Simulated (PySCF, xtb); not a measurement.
Mo(NH)(S)(F)(NH2) (FH₃MoN₂S), SMILES [NH]=[Mo]([NH2])([F])=[S], multiplicity 1. One conformer was computed; it need not be the lowest.

Harmonic wavenumbers (cm⁻¹) from GFN2-xTB run with xtb at its own minimum, in rising order: 156, 164, 177, 192, 207, 345, 446, 510, 528, 572, 578, 618, 657, 1003, 1446, 3271, 3307, 3414.

What does PBE0-D3(BJ)/def2-SVP run with PySCF give at its own minimum? (An estimate is asked for; the answer gives what the named calculation found.)

185, 198, 209, 242, 263, 407, 501, 539, 580, 611, 687, 695, 762, 1039, 1503, 3579, 3619, 3691. Paired by order, the mean absolute difference is 95 cm⁻¹ and the zero-point energies are 25.1 and 27.6 kcal/mol.
